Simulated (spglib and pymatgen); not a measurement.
Space group C2/c (No. 15); a = 9.660 Å, b = 9.705 Å, c = 7.887 Å, α = 90.00°, β = 125.04°, γ = 90.00°

| atom | site | symmetry | x | y | z |
|---|---|---|---|---|---|
| Ba | 4e | 2 | 0.0000 | 0.6157 | 0.2500 |
| In | 4a | -1 | 0.0000 | 0.0000 | 0.0000 |
| Cu | 4d | -1 | 0.2500 | 0.2500 | 0.5000 |
| F | 8f | 1 | 0.2837 | 0.3711 | 0.3252 |
| F | 4e | 2 | 0.0000 | 0.0961 | 0.2500 |
| F | 8f | 1 | 0.1151 | 0.6121 | 0.0058 |
| F | 8f | 1 | 0.3538 | 0.3497 | 0.0034 |

Problem. Generate every atomic position in the conventional cell.

Solution. 40 atoms, in fractional coordinates:

```tsv
atom	x	y	z
Ba	0.0000	0.3843	0.7500
Ba	0.0000	0.6157	0.2500
Ba	0.5000	0.1157	0.2500
Ba	0.5000	0.8843	0.7500
In	0.0000	0.0000	0.0000
In	0.0000	0.0000	0.5000
In	0.5000	0.5000	0.0000
In	0.5000	0.5000	0.5000
Cu	0.2500	0.2500	0.5000
Cu	0.2500	0.7500	0.0000
Cu	0.7500	0.2500	0.0000
Cu	0.7500	0.7500	0.5000
F	0.2163	0.1289	0.6748
F	0.2163	0.8711	0.1748
F	0.2837	0.3711	0.3252
F	0.2837	0.6289	0.8252
F	0.7163	0.3711	0.1748
F	0.7163	0.6289	0.6748
F	0.7837	0.1289	0.8252
F	0.7837	0.8711	0.3252
F	0.0000	0.0961	0.2500
F	0.0000	0.9039	0.7500
F	0.5000	0.4039	0.7500
F	0.5000	0.5961	0.2500
F	0.1151	0.3879	0.5058
F	0.1151	0.6121	0.0058
F	0.3849	0.1121	0.4942
F	0.3849	0.8879	0.9942
F	0.6151	0.1121	0.0058
F	0.6151	0.8879	0.5058
F	0.8849	0.3879	0.9942
F	0.8849	0.6121	0.4942
F	0.1462	0.1503	0.9966
F	0.1462	0.8497	0.4966
F	0.3538	0.3497	0.0034
F	0.3538	0.6503	0.5034
F	0.6462	0.3497	0.4966
F	0.6462	0.6503	0.9966
F	0.8538	0.1503	0.5034
F	0.8538	0.8497	0.0034
```

The structure is the DFT-relaxed one (GGA, GGA+U or r2SCAN) of Materials Project entry mp-1228148. By spglib and pymatgen, symprec 0.01 Å.
